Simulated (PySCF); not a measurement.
Gas-phase reaction: 2 SiH₂Br₂ = SiH₃Br + SiHBr₃

Method: PySCF energies plus ideal-gas RRHO corrections (1 bar). The comparison is the NASA 1993 polynomial table, which mixes measured and estimated data. † marks an energy on the PBE0/def2-TZVP geometry and frequencies. MP2 and CCSD(T) freeze the core. All species are closed-shell singlets. B3LYP is the form with VWN-RPA correlation. Br: all electrons, no relativistic terms. MP2 isn't extrapolated to the basis-set limit. CCSD(T) isn't extrapolated to the basis-set limit. The table's entry may be an old estimate for SiH₂Br₂, SiH₃Br, SiHBr₃ (not checked at source).

```csv
level,"ΔH°(298 K), kJ"
table,-0.4
B3LYP/def2-TZVP†,3.9
CCSD(T)/def2-SVP†,0.8
HF/def2-TZVP†,___
M06-2X/def2-TZVP†,3.4
MP2/def2-TZVPP†,___
PBE0/def2-SVP†,___
r2SCAN/def2-TZVP†,1.7
ωB97M-V/def2-TZVP†,___
```

Q: Complete the blanks.

A: 
- HF/def2-TZVP†, ΔH°(298 K), kJ: 7.5
- MP2/def2-TZVPP†, ΔH°(298 K), kJ: -0.4
- PBE0/def2-SVP†, ΔH°(298 K), kJ: 1.4
- ωB97M-V/def2-TZVP†, ΔH°(298 K), kJ: 1.1
